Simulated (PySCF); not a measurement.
Gas-phase reaction: 2 SbI₃ + 3 H₂ ⇌ 2 Sb + 6 HI

Energies from PySCF, thermal terms from the rigid-rotor harmonic-oscillator model, ideal gas at 1 bar. † marks an energy on the PBE0/def2-TZVP geometry and frequencies; other levels use their own. MP2 freezes the core. Open shells (unrestricted): Sb (multiplicity 4); the rest are closed-shell singlets. I, Sb: scalar-relativistic def2 core potential, no spin-orbit coupling. MP2 isn't extrapolated to the basis-set limit.

HF/def2-TZVP† gives ΔH°(298 K) = 354 kJ.

Q: What do PBE/def2-SVP, MP2/def2-TZVPP†, ωB97M-V/def2-TZVP† give?

A: PBE/def2-SVP: 744 kJ; MP2/def2-TZVPP†: 692 kJ; ωB97M-V/def2-TZVP†: 708 kJ. For scale, ΔH°(298 K) is 354 kJ at this level, 708 kJ at ωB97M-V/def2-TZVP†, and runs from 354 to 897 kJ over the 18 levels computed.
